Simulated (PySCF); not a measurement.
Gas-phase reaction: 4 H2SiNH → 2 NH3 + 2 SiN + Si2H6

Method: PySCF energies plus ideal-gas RRHO corrections (1 bar). † marks an energy on the PBE0/def2-TZVP geometry and frequencies; other levels use their own. 6-31G* has spherical d functions here. Open shells (unrestricted): SiN (multiplicity 2); the rest are closed-shell singlets. B3LYP is the form with VWN-RPA correlation. H2SiNH: computed as isolated molecules; such fragments, hydroxides, amides, oligomers or adducts are transient or little studied in the gas. The harmonic model lacks anharmonicity and excited electronic states, which grow with temperature; levels with a mode under 35 cm⁻¹ are left out. Internal rotation in Si2H6 is treated as a harmonic vibration of one conformer, which makes the entropy rough.

ΔH° and ΔS° at 298 K: B3LYP/6-31G* 243 kJ, 110 J/K; BLYP/def2-TZVP† 271 kJ, 109 J/K; PBE0/def2-SVP† 262 kJ, 109 J/K.

Q: With the heat capacities included, give log10 K (1 bar) at 500, 800, 1400, 1600, 2500 K from B3LYP/6-31G*, BLYP/def2-TZVP†, PBE0/def2-SVP†.

A: 
| T (K) | B3LYP/6-31G* | BLYP/def2-TZVP† | PBE0/def2-SVP† |
|---|---|---|---|
| 500 | -19.6 | -22.6 | -21.6 |
| 800 | -10.2 | -12.1 | -11.5 |
| 1400 | -3.8 | -4.8 | -4.5 |
| 1600 | -2.7 | -3.6 | -3.3 |
| 2500 | -0.1 | -0.7 | -0.5 |
